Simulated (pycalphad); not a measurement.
Source of the numbers: pycalphad with the COST 507 light-alloy database (1999); pressure 1 atm. The database dates from 1999; later assessments differ in places, in temperatures and in the compounds included. Diffusion is slow at the low end, where real alloys seldom reach equilibrium.

**Question.** How does the equilibrium phase assembly of Mn-5.667Fe (wt.%) change on cooling from 2050 K to 530 K?

**Answer.** 
```json
[
 {"T (K)": "1511.4", "phases above": "liquid", "phases below": "bcc + liquid"},
 {"T (K)": "1511.1", "phases above": "bcc + liquid", "phases below": "bcc"},
 {"T (K)": "1461.1", "phases above": "bcc", "phases below": "bcc + fcc"},
 {"T (K)": "1457.3", "phases above": "bcc + fcc", "phases below": "fcc"},
 {"T (K)": "1403.1", "phases above": "fcc", "phases below": "β-Mn + fcc"},
 {"T (K)": "1400.8", "phases above": "β-Mn + fcc", "phases below": "β-Mn"},
 {"T (K)": "989.8", "phases above": "β-Mn", "phases below": "α-Mn + β-Mn"},
 {"T (K)": "989.5", "phases above": "α-Mn + β-Mn", "phases below": "α-Mn"}
]
```
Changes were sought between steps of 40 K, so a narrower field can be missed.
